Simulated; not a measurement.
# Co(0001) / 1 layer Ru(0001) / Co(0001): resistance against film thickness, part 2 of 2

How does the resistance across the layers grow with the film in Co(0001) / 1 layer Ru(0001) / Co(0001)?

unnamed code; plane-wave DFT, PBE, PAW files, collinear spin; ballistic transport by layer matching (Landauer), zero bias; PAW set soft_1.

So far. Step 5 (With 7 layers, k-mesh 17×17×1, film layers 7): The conductance of the junction is 8.2e14 S/m², 5.4 % under the 8.7e14 S/m² of the last finished run, no more than the error estimates, leads' steps apart, of 3.3 and 3.1 % together. The estimate from the leads' steps, 13 %, is larger still.

### Step 6. With 9 layers, k-mesh 17×17×1, film layers 9

The stack now holds 9 film layers; the k-mesh follows the cell, and the energies span -0.27 to 0.27 eV.

System of this step: Co(0001) / 9 layers Ru(0001) / Co(0001). The cell holds 18 atoms: 9 Co and 9 Ru. Cell: a = 2.505 Å, b = 2.505 Å, c = 40.876 Å, α = 90.0°, β = 90.0°, γ = 120.0°. It derives from Co and Ru. Regions: lead, 9 atoms (9 Co); films, 9 atoms (9 Ru). The structure is stacked along c, and the current runs across the ab planes.

input.yaml

```yaml
crystal:
  lattice:
    - [2.5054, 0.0, 0.0]
    - [-1.2527, 2.1697400466, 0.0]
    - [0.0, 0.0, 40.8761551345]
  atoms:
    - { symbol: Co, position: [0.3333333333, 0.6666666667, 0.0250103024], spin: 2.0 }
    - { symbol: Co, position: [0.6666666667, 0.3333333333, 0.0750309071], spin: 2.0 }
    - { symbol: Co, position: [0.3333333333, 0.6666666667, 0.1250515119], spin: 2.0 }
    - { symbol: Co, position: [0.6666666667, 0.3333333333, 0.1750721167], spin: 2.0 }
    - { symbol: Ru, position: [0.3333333333, 0.6666666667, 0.2306276722] }
    - { symbol: Ru, position: [0.6666666667, 0.3333333333, 0.2917181786] }
    - { symbol: Ru, position: [0.3333333333, 0.6666666667, 0.3528086849] }
    - { symbol: Ru, position: [0.6666666667, 0.3333333333, 0.4138991913] }
    - { symbol: Ru, position: [0.3333333333, 0.6666666667, 0.4749896976] }
    - { symbol: Ru, position: [0.6666666667, 0.3333333333, 0.536080204] }
    - { symbol: Ru, position: [0.3333333333, 0.6666666667, 0.5971707103] }
    - { symbol: Ru, position: [0.6666666667, 0.3333333333, 0.6582612167] }
    - { symbol: Ru, position: [0.3333333333, 0.6666666667, 0.719351723] }
    - { symbol: Co, position: [0.6666666667, 0.3333333333, 0.7749072786], spin: 2.0 }
    - { symbol: Co, position: [0.3333333333, 0.6666666667, 0.8249278833], spin: 2.0 }
    - { symbol: Co, position: [0.6666666667, 0.3333333333, 0.8749484881], spin: 2.0 }
    - { symbol: Co, position: [0.3333333333, 0.6666666667, 0.9249690929], spin: 2.0 }
    - { symbol: Co, position: [0.6666666667, 0.3333333333, 0.9749896976], spin: 2.0 }
magnetization:
  spin_polarized: true
kpoints:
  mp_grid: { grid: [17, 17, 1] }
hamiltonian:
  xc: pbe
  pseudopotentials: { kind: paw, paw: { folder: soft_1 } }
scf:
  occupations: { method: fermi_dirac, width: 0.1 }
output:
  transmission:
    leads: [[0, 2]]
    kmesh: [34, 34]
    e_range: [-0.27, 0.27]
    de: 0.036
  write_potential: true
  write_density: true
  volumetric_format: npy
```

Run with:

```bash
$ dft run input.yaml --threads 8 --pin off --max-ram 15360MiB --backend cpu --events-out ev --progress --plain --runs-dir out
```

The job ended after 4 min (8 threads of Intel Xeon at 2.70GHz, shared host; peak memory 3.2 GiB; 24 min of CPU time).

This step gave:

- free energy: -99038.2562 eV
- energy at zero smearing: -99037.9274 eV
- Fermi energy: 21.05 eV
- magnetization: 14.52 μB
- absolute magnetization: 16.26 μB
- step of the lead's potential: 19.1 meV
- estimated errors of the lead's conductance: 0, 2.9, 0.1 % (band edges, k-mesh, distance from neutral)
- lead conductance per cell: 0.9378 G₀
- conductance of the junction: 8.13e14 S/m²
- junction conductance per cell: 0.5706 G₀
- estimated errors of the junction's conductance: 0.2, 0.3, 4.7, 13.8, 0 % (energy step, band edges, k-mesh, leads' steps, distance from neutral)
- area resistance that the stack adds (contact term taken off, spin by spin): 0.4473 fΩ m²

Per spin. Transmission, zone mean against energy, zero at the Fermi level:

| energy (eV) | T up | T down |
| --- | --- | --- |
| -0.270 | 0.369 | 0.822 |
| -0.234 | 0.379 | 0.850 |
| -0.198 | 0.359 | 0.831 |
| -0.162 | 0.383 | 0.756 |
| -0.126 | 0.369 | 0.772 |
| -0.090 | 0.392 | 0.781 |
| -0.054 | 0.395 | 0.700 |
| -0.018 | 0.424 | 0.733 |
| 0.018 | 0.410 | 0.744 |
| 0.054 | 0.430 | 0.708 |
| 0.090 | 0.427 | 0.668 |
| 0.126 | 0.439 | 0.724 |
| 0.162 | 0.453 | 0.762 |
| 0.198 | 0.482 | 0.762 |
| 0.234 | 0.492 | 0.746 |
| 0.270 | 0.494 | 0.734 |

The conductance of the junction is 8.1e14 S/m², 0.78 % under the 8.2e14 S/m² of the last finished run, within the error estimates, leads' steps apart, of 3.1 and 4.7 %. The estimate from the leads' steps, 14 %, is larger still.

### Step 7. All levels side by side

Times are for 8 threads of Intel Xeon at 2.70GHz, shared host. Results by setting:

| no. | film layers | area resistance that the stack adds (contact term taken off, spin by spin) (fΩ m²) | conductance of the junction (S/m²) | time | memory (GiB) |
| --- | --- | --- | --- | --- | --- |
| 1 | 1 | 0.2685 | 9.81e14 | 4 min | 1.7 |
| 2 | 3 | 0.4041 | 8.53e14 | 2.4 min | 1.6 |
| 3 | 5 | 0.3762 | 8.67e14 | 2.7 min | 2.1 |
| 4 | 7 | 0.4378 | 8.20e14 | 3.7 min | 2.6 |
| 5 | 9 | 0.4473 | 8.13e14 | 4 min | 3.2 |

### Step 8. With 3 layers

The run is repeated with changed settings as a check of sensitivity.

This step: plane-wave DFT, PBE, PAW files, collinear spin; ballistic transport by layer matching (Landauer), zero bias; changed: output.transmission.kmesh = [8, 8]; PAW set soft_1.

System of this step: Co(0001) / 3 layers Ru(0001) / Co(0001). The cell holds 12 atoms: 9 Co and 3 Ru. Its edges and angles: a = 2.505 Å, b = 2.505 Å, c = 25.893 Å, α = 90.0°, β = 90.0°, γ = 120.0°. It derives from Co and Ru. Regions: lead, 9 atoms (9 Co); films, 3 atoms (3 Ru). The structure is stacked along c, and the current runs across the ab planes.

input.yaml

```yaml
crystal:
  lattice:
    - [2.5054, 0.0, 0.0]
    - [-1.2527, 2.1697400466, 0.0]
    - [0.0, 0.0, 25.8932850448]
  atoms:
    - { symbol: Co, position: [0.3333333333, 0.6666666667, 0.0394822441], spin: 2.0 }
    - { symbol: Co, position: [0.6666666667, 0.3333333333, 0.1184467322], spin: 2.0 }
    - { symbol: Co, position: [0.3333333333, 0.6666666667, 0.1974112204], spin: 2.0 }
    - { symbol: Co, position: [0.6666666667, 0.3333333333, 0.2763757085], spin: 2.0 }
    - { symbol: Ru, position: [0.3333333333, 0.6666666667, 0.364077887] }
    - { symbol: Ru, position: [0.6666666667, 0.3333333333, 0.4605177559] }
    - { symbol: Ru, position: [0.3333333333, 0.6666666667, 0.5569576248] }
    - { symbol: Co, position: [0.6666666667, 0.3333333333, 0.6446598033], spin: 2.0 }
    - { symbol: Co, position: [0.3333333333, 0.6666666667, 0.7236242915], spin: 2.0 }
    - { symbol: Co, position: [0.6666666667, 0.3333333333, 0.8025887796], spin: 2.0 }
    - { symbol: Co, position: [0.3333333333, 0.6666666667, 0.8815532678], spin: 2.0 }
    - { symbol: Co, position: [0.6666666667, 0.3333333333, 0.9605177559], spin: 2.0 }
magnetization:
  spin_polarized: true
kpoints:
  mp_grid: { grid: [17, 17, 1] }
hamiltonian:
  xc: pbe
  pseudopotentials: { kind: paw, paw: { folder: soft_1 } }
scf:
  occupations: { method: fermi_dirac, width: 0.1 }
output:
  transmission: { leads: [[0, 2]], kmesh: [8, 8], e_range: [-0.27, 0.27], de: 0.036 }
  write_potential: true
  write_density: true
  volumetric_format: npy
```

The job ended after 58 s (8 threads; peak memory 1.6 GiB).

Residual by cycle:

cycle, log10 residual and a bar from the least value:
```
        1        2.4 ##############################
        3        0.5 #########################
        5        0.1 #######################
        7       -0.6 #####################
        9       -2.0 #################
       11       -2.1 #################
       14       -3.5 #############
       16       -5.1 #########
       18       -6.8 ####
       20       -6.5 ####
       22       -6.1 ######
       24       -8.1
```

The run finished with changed settings (output.transmission.kmesh = [8, 8]); it serves as a test.

Side by side:

| quantity | this run | sound run | difference |
| --- | --- | --- | --- |
| ballistic conductance of the lead (S/m²) | 1.293e15 | 1.336e15 | -4.3e13 |
| lead conductance per cell (G₀) | 0.90696 | 0.93734 | -0.0304 |
| conductance of the junction (S/m²) | 8.692e14 | 8.531e14 | 1.6e13 |
| junction conductance per cell (G₀) | 0.60982 | 0.59856 | 0.0113 |
| area resistance that the stack adds (contact term taken off, spin by spin) (fΩ m²) | 0.35152 | 0.40412 | -0.0526 |

One result that differs is the area resistance that the stack adds (contact term taken off, spin by spin), 0.352 fΩ m² against 0.404 fΩ m².

### Step 9. Outcome

| Property | Result |
| --- | --- |
| area resistance, 1 layer | 0.269 fΩ m² |
| area resistance, 3 layers | 0.404 fΩ m² |
| area resistance, 5 layers | 0.376 fΩ m² |
| area resistance, 7 layers | 0.438 fΩ m² |
| area resistance, 9 layers | 0.447 fΩ m² |

In words: The stack adds 0.27 fΩ m² with 1 layer and 0.45 fΩ m² with 9. From 3 layers on no step exceeds the two runs' error estimates together, as expected where only the two interfaces scatter; half the mean, 0.21 fΩ m², is a rough coherent figure for one interface. Atoms sit on ideal sites and aren't relaxed. One magnetic start was tried, and the two spins conduct in parallel without mixing. Ru(0001) is compressed by 7.4 % in plane to fit Co(0001).

[Logs are printed without paths, hosts, clocks, repeated set-up lines and the standing remarks that a program may print on its own settings, such as how far it seeks lower states.]

[Hosts, paths, dates, database ids (printed as entryN), source tags and the programs' standing remarks are cut or masked in the printed files.]
